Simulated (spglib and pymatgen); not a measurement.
Given:

```cif
data_Eu3S8Sm3
_chemical_formula_sum 'Sm3 Eu3 S8'
_space_group_name_H-M_alt 'P 1'
_space_group_IT_number 1
_cell_length_a 7.41814
_cell_length_b 7.41814
_cell_length_c 8.56234
_cell_angle_alpha 125.089
_cell_angle_beta 125.089
_cell_angle_gamma 70.587
loop_
_space_group_symop_operation_xyz
  'x, y, z'
loop_
_atom_site_label
_atom_site_type_symbol
_atom_site_fract_x
_atom_site_fract_y
_atom_site_fract_z
_atom_site_occupancy
Sm1 Sm 0.12490 0.62686 0.12438 1
Sm2 Sm 0.37314 0.87510 0.87562 1
Sm3 Sm 0.62769 0.37231 0.00000 1
Eu1 Eu 0.87252 0.12748 0.50000 1
Eu2 Eu 0.75168 0.74966 0.62398 1
Eu3 Eu 0.25034 0.24832 0.37602 1
S1 S 0.15231 0.50387 0.75779 1
S2 S 0.49613 0.84769 0.24221 1
S3 S 0.85059 0.99849 0.10243 1
S4 S 0.00151 0.14941 0.89757 1
S5 S 0.35839 0.99865 0.61090 1
S6 S 0.00135 0.64161 0.38910 1
S7 S 0.64436 0.50494 0.75875 1
S8 S 0.49506 0.35564 0.24125 1
```

What is the symmetry of this crystal? Give space group, standard cell and sites.

Monoclinic, point group 2, Pearson symbol mS28; the primitive cell holds 14 atoms. Sites, in one of the equivalent choices of origin:

Space group C2 (No. 5); a = 12.109 Å, b = 8.572 Å, c = 8.562 Å, α = γ = 90.00°, β = 134.77°

```json
[
 {"atom": "Sm", "site": "4c", "symmetry": "1", "x": "0.3759", "y": "0.2510", "z": "0.1244"},
 {"atom": "Sm", "site": "2a", "symmetry": "2", "x": "0.0000", "y": "0.3723", "z": "0.0000"},
 {"atom": "Eu", "site": "2b", "symmetry": "2", "x": "0.5000", "y": "0.6275", "z": "0.5000"},
 {"atom": "Eu", "site": "4c", "symmetry": "1", "x": "0.2507", "y": "0.4990", "z": "0.6240"},
 {"atom": "S", "site": "4c", "symmetry": "1", "x": "0.1719", "y": "0.6758", "z": "0.2422"},
 {"atom": "S", "site": "4c", "symmetry": "1", "x": "0.0755", "y": "0.0740", "z": "0.8976"},
 {"atom": "S", "site": "4c", "symmetry": "1", "x": "0.3215", "y": "0.3201", "z": "0.3891"},
 {"atom": "S", "site": "4c", "symmetry": "1", "x": "0.0747", "y": "0.4303", "z": "0.7588"}
]
```

Coordinates from mp-675396 of the Materials Project (computed, not measured). (spglib and pymatgen; tolerance 0.01 Å.)
